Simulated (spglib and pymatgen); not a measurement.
## Sc7Cl10: a form to analyse

This cell was written in a non-standard basis with a shifted origin.

```xyz
17
Lattice="-7.2412 -1.4101 6.2425 -0.7963 3.3605 0.8484 5.6655 6.6551 -21.0431" Properties=species:S:1:pos:R:3 pbc="T T T"
Cl     0.0380     6.6481   -15.1468
Cl    -5.7456     0.8052     2.5681
Cl     2.1587     4.7618   -13.1382
Cl    -2.9151     5.0381    -4.0884
Cl    -4.7323     2.3418    -2.5673
Cl    -0.4745     5.2524   -10.0996
Cl    -0.3564     4.4401    -6.7715
Cl    -2.5953     7.1387   -12.1083
Cl    -1.3697     2.9035    -1.6360
Cl    -3.9832     3.5677     0.7335
Sc    -3.3669     1.4649     2.1877
Sc    -3.4491     4.3029    -1.6775
Sc     4.2398     6.2296   -16.9992
Sc     0.3759     8.9069   -16.3236
Sc    -1.6087     6.3540    -8.0744
Sc    -2.7352     3.7804    -6.3911
Sc     2.5648     7.0809   -14.4898
```

Determine the space group and list the independent atoms.

Monoclinic, point group 2/m, Pearson symbol mS34; the primitive cell holds 17 atoms. Sites, in one of the equivalent choices of origin:

Space group C2/m (No. 12); a = 18.998 Å, b = 3.556 Å, c = 12.371 Å, α = γ = 90.00°, β = 90.64°

```tsv
atom	site	symmetry	x	y	z
Sc	4i	m	0.1853	0.0000	0.5308
Sc	4i	m	0.1910	0.5000	0.2978
Sc	4i	m	0.3317	0.0000	0.2478
Sc	2a	2/m	0.0000	0.0000	0.0000
Cl	4i	m	0.1097	0.0000	0.8794
Cl	4i	m	0.2172	0.0000	0.1466
Cl	4i	m	0.0544	0.5000	0.1168
Cl	4i	m	0.1020	0.0000	0.3579
Cl	4i	m	0.4129	0.0000	0.4019
```

Structure: Materials Project mp-27513, relaxed with DFT. (spglib and pymatgen; tolerance 0.01 Å.)
